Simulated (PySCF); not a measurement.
cyanogen (C₂N₂), singlet, at a GFN2-xTB geometry; B3LYP/cc-pVDZ in PySCF.

PySCF was given this input:
```python
from pyscf import gto, scf, dft

mol = gto.Mole()
mol.atom = '''
    N    -0.00000000   -0.00000000   -1.83510915
    C    -0.00000000   -0.00000000   -0.68909940
    C     0.00000000    0.00000000    0.68909940
    N     0.00000000    0.00000000    1.83510915
'''
mol.basis = 'cc-pvdz'
mol.verbose = 4
mol.build()

mf = dft.RKS(mol)
mf.xc = 'b3lyp'
mf.grids.atom_grid = (99, 590)
mf.grids.prune = None
mf.kernel()
```

Question: What does PySCF print? Leave out banner, timings and long lists.

Answer: 
```
PySCF version 2.14.0

[INPUT] verbose = 4
[INPUT] num. atoms = 4
[INPUT] num. electrons = 26
[INPUT] charge = 0
[INPUT] spin (= nelec alpha-beta = 2S) = 0
[INPUT] symmetry False subgroup None
[INPUT] Mole.unit = angstrom
[INPUT] Symbol           X                Y                Z      unit          X                Y                Z       unit  Magmom
[INPUT]  1 N      0.000000000000   0.000000000000  -1.835109150000 AA    0.000000000000   0.000000000000  -3.467853702183 Bohr   0.0
[INPUT]  2 C      0.000000000000   0.000000000000  -0.689099400000 AA    0.000000000000   0.000000000000  -1.302209138602 Bohr   0.0
[INPUT]  3 C      0.000000000000   0.000000000000   0.689099400000 AA    0.000000000000   0.000000000000   1.302209138602 Bohr   0.0
[INPUT]  4 N      0.000000000000   0.000000000000   1.835109150000 AA    0.000000000000   0.000000000000   3.467853702183 Bohr   0.0

nuclear repulsion = 77.284912342171
number of shells = 20
number of NR pGTOs = 104
number of NR cGTOs = 56
basis = cc-pvdz
ecp = {}

******** <class 'pyscf.dft.rks.RKS'> ********
method = RKS
initial guess = minao
damping factor = 0
level_shift factor = 0
DIIS = <class 'pyscf.scf.diis.CDIIS'>
diis_start_cycle = 1
diis_space = 8
diis_damp = 0
SCF conv_tol = 1e-09
SCF conv_tol_grad = None
SCF max_cycles = 50
direct_scf = True
direct_scf_tol = 1e-13
XC library pyscf.dft.libxc version 7.1.2
    S. Lehtola, C. Steigemann, M. J. T. Oliveira, and M. A. L. Marques,  SoftwareX 7, 1–5 (2018)
XC functionals = b3lyp
    P. J. Stephens, F. J. Devlin, C. F. Chabalowski, and M. J. Frisch,  J. Phys. Chem. 98, 11623 (1994)
radial grids:
    Treutler-Ahlrichs [JCP 102, 346 (1995); DOI:10.1063/1.469408] (M4) radial grids

becke partition: Becke, JCP 88, 2547 (1988); DOI:10.1063/1.454033
pruning grids: None
grids dens level: 3
symmetrized grids: False
atomic radii adjust function: <function treutler_atomic_radii_adjust>
User specified grid scheme (99, 590)
small_rho_cutoff = 0
Set gradient conv threshold to 3.16228e-05
Initial guess from minao.
tot grids = 233640
init E= -186.264360335958
  HOMO = -0.368281006229684  LUMO = -0.110258181147919  gap/eV = 7.02116
cycle= 1 E= -185.605575032919  delta_E= 0.659  |g|= 0.503  |ddm|= 2.56
  HOMO = -0.354379853478514  LUMO = -0.0770841069678206  gap/eV = 7.54560
cycle= 2 E= -185.275840071742  delta_E= 0.33  |g|= 1.33  |ddm|= 1.47
  HOMO = -0.370795982879925  LUMO = -0.0867341701827168  gap/eV = 7.72972
cycle= 3 E= -185.66664289641  delta_E= -0.391  |g|= 0.0413  |ddm|= 1.03
  HOMO = -0.376029683056608  LUMO = -0.0895243886093605  gap/eV = 7.79621
cycle= 4 E= -185.667006841581  delta_E= -0.000364  |g|= 0.00771  |ddm|= 0.0527
  HOMO = -0.374362282933849  LUMO = -0.0879217769150406  gap/eV = 7.79444
cycle= 5 E= -185.667022588205  delta_E= -1.57e-05  |g|= 0.000885  |ddm|= 0.00732
  HOMO = -0.374490377536012  LUMO = -0.0880511343258865  gap/eV = 7.79441
cycle= 6 E= -185.66702275202  delta_E= -1.64e-07  |g|= 0.000119  |ddm|= 0.00105
  HOMO = -0.37448979817322  LUMO = -0.0880490134319081  gap/eV = 7.79445
cycle= 7 E= -185.667022755243  delta_E= -3.22e-09  |g|= 9.62e-06  |ddm|= 8.88e-05
  HOMO = -0.374490366578313  LUMO = -0.088049961468415  gap/eV = 7.79444
cycle= 8 E= -185.667022755261  delta_E= -1.79e-11  |g|= 4.11e-07  |ddm|= 1.3e-05
  HOMO = -0.374490312934843  LUMO = -0.0880498506015147  gap/eV = 7.79444
Extra cycle  E= -185.667022755261  delta_E= -5.68e-14  |g|= 7.06e-07  |ddm|= 1.22e-06
converged SCF energy = -185.667022755261
```
